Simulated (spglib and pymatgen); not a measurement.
**TmAgSe2 structure problem**

Space group P2₁2₁2₁ (No. 19); a = 4.173 Å, b = 6.801 Å, c = 13.613 Å, α = 90.00°, β = 90.00°, γ = 90.00°

| atom | site | symmetry | x | y | z |
|---|---|---|---|---|---|
| Tm | 4a | 1 | 0.2268 | 0.2916 | 0.1284 |
| Ag | 4a | 1 | 0.0055 | 0.7918 | 0.1245 |
| Se | 4a | 1 | 0.7268 | 0.0868 | 0.2261 |
| Se | 4a | 1 | 0.2301 | 0.0146 | 0.9729 |

Problem. Treat the ions as point charges Tm +3, Ag +1, Se -2: what are the Madelung potentials and the lattice sum per formula unit?

Solution. Ewald energy -76.61 eV per TmAgSe2 (-7391 kJ/mol). Potentials: Tm (4a) -23.61 V, Ag (4a) -11.07 V, Se (4a at 0.727, 0.087, 0.226) 17.93 V, Se (4a at 0.230, 0.015, 0.973) 17.73 V (zero of potential: the cell average). This is the point-charge term alone, without repulsion, polarisation or covalency.

Coordinates from mp-1188652 of the Materials Project (computed, not measured). (spglib and pymatgen; tolerance 0.01 Å.)
